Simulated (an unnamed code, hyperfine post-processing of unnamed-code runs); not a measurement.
# LiMnF3: working out a paramagnetic 7Li shift

A spin-polarised calculation (DFT, PBEsol+U, plane-wave PAW, default files (PAW set soft_2), collinear spin, scalar-relativistic; the unnamed code) with all Mn moments parallel (S = 2.5 each) puts a spin density ρ↑ − ρ↓ of 0.005988 e/Å³, counted along the moments, at one Li nucleus (6 Mn through links of 113° (6)). Take g = 2, spin-only moments and Θ = 0 K (a pure Curie law); γ/2π of 7Li is 16.5483 MHz/T.

**Task.** Find the contact field, the hyperfine constant and the contact shift at 320 K and 360 K, supposing that the crystal is a paramagnet with these local moments at both.

1. A spin density ρ_s carries a moment density μB ρ_s, and the contact field is B_c = (2μ₀/3) μB ρ_s. For 1 e/Å³ that is 7.769 T, so B_c = 0.04652 T.

2. With H = A S·I summed over the ions, A = γB_c/(2πS) = 16.5483 × 0.04652 / 2.5 = 0.308 MHz.

3. In a field B0 the paramagnet reaches only a fraction of saturation, M/M_sat = g μB (S + 1) B0 / [3 k_B (T − Θ)]. At 320 K this is 4.8979e-03 per tesla, or 2.30 % at 4.7 T.

4. The shift is that fraction of B_c over B0, so B0 drops out: δ = 0.04652 × 4.8979e-03 × 10⁶ = 228 ppm at 320 K.

5. At 360 K it scales by (320 − Θ)/(360 − Θ) = 0.889, to 203 ppm.

6. The sign says that the spin at the nucleus is parallel to the Mn moments, as where half-filled orbitals delocalise onto the site. Over this level and the 2 others of the session's ladder with the same moment and an open gap (any hybrids aside), the field runs from 0.0465 to 0.0506 T. Spin flips in this cell gave a rough Θ of -67 K, not relied on, which would scale the first shift by 0.83. Orbital and pseudocontact parts are not included.

Wall times in the study that this comes from, which may hold more runs than are used here (unnamed code, LiMnF3, 10 atoms, cutoff 420 eV), all on 4 threads of Arm Neoverse V2, shared host:

| run | level | charge | k-mesh | runs | wall time |
| --- | --- | --- | --- | --- | --- |
| relaxation of atoms and fields at the nuclei | PBEsol+U, spin-polarised | 0 | 5×5×5 | 1 | 13 s |
| SCF and fields at the nuclei | PBEsol+U, spin-polarised | 0 | 6×6×6 | 3 | 11 to 12 s each |
| SCF and fields at the nuclei | LDA+U, spin-polarised | 0 | 6×6×6 | 1 | 10 s |
| SCF and fields at the nuclei (altered settings) | PBEsol+U, spin-polarised | -1 | 6×6×6 | 1 | 12 s |
| SCF and fields at the nuclei (altered settings) | PBEsol+U, spin-polarised | 0 | 6×6×6 | 1 | 11 s |

[Hosts, paths, dates, database ids (printed as entryN), source tags and the programs' standing remarks are cut or masked in the printed files.]
